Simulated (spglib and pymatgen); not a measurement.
A powder of Ce2InPt2 is tetragonal.

Simulated powder pattern, Cu Kα1, λ = 1.54056 Å (kinematic, ideal powder, no thermal factors, no anomalous dispersion; the 18 strongest lines at most, above 1 %, up to 2θ = 90°):

```csv
2θ (°),I/Imax (%)
15.99,9.8
23.34,7.7
32.30,5.3
32.77,14
34.77,100
36.23,39
41.53,8.7
43.55,8.9
46.32,6.7
47.72,13
48.18,7.9
49.31,6.3
53.88,8.8
61.36,17
65.46,7.7
69.06,15
72.58,5.3
80.39,9.2
```

**Question.** Assign Miller indices and find the cell.

**Answer.** Centring P, a = b = 7.8336 Å, c = 3.8083 Å, α = β = γ = 90.00°. Lines: 15.99° (110), 23.34° (001), 32.30° (220), 32.77° (201), 34.77° (211), 36.23° (310), 41.53° (320), 43.55° (311), 46.32° (400), 47.72° (002), 48.18° (321), 49.31° (330), 53.88° (411), 61.36° (312), 65.46° (511), 69.06° (521), 72.58° (441), 80.39° (213). The structure behind the pattern has space group P4/mbm (No. 127); the lines alone need not fix it.

The structure is the DFT-relaxed one (GGA, GGA+U or r2SCAN) of Materials Project entry mp-20357. Analysis: spglib and pymatgen, 0.01 Å.
